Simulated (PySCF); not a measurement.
Gas-phase reaction: 2 CF₂ + C₆H₆ + 6 H → 4 CH₂CHF

Computed with PySCF and rigid-rotor harmonic-oscillator thermochemistry at 1 bar. † marks an energy on the PBE0/def2-TZVP geometry and frequencies; other levels use their own. 6-31G* has spherical d functions here. Open shells (unrestricted): H (multiplicity 2); the rest are closed-shell singlets. B3LYP is the form with VWN-RPA correlation.

B3LYP/def2-TZVP† gives ΔH°(298 K) = -1594 kJ.

Task: What do B3LYP/6-31G*, PBE0/def2-SVP†, PBE/def2-TZVP† give?

Result: B3LYP/6-31G*: -1569 kJ; PBE0/def2-SVP†: -1507 kJ; PBE/def2-TZVP†: -1518 kJ. For scale, ΔH°(298 K) is -1594 kJ at this level, -1542 kJ at ωB97M-V/def2-TZVP†, and runs from -1956 to -1202 kJ over the 18 levels computed.
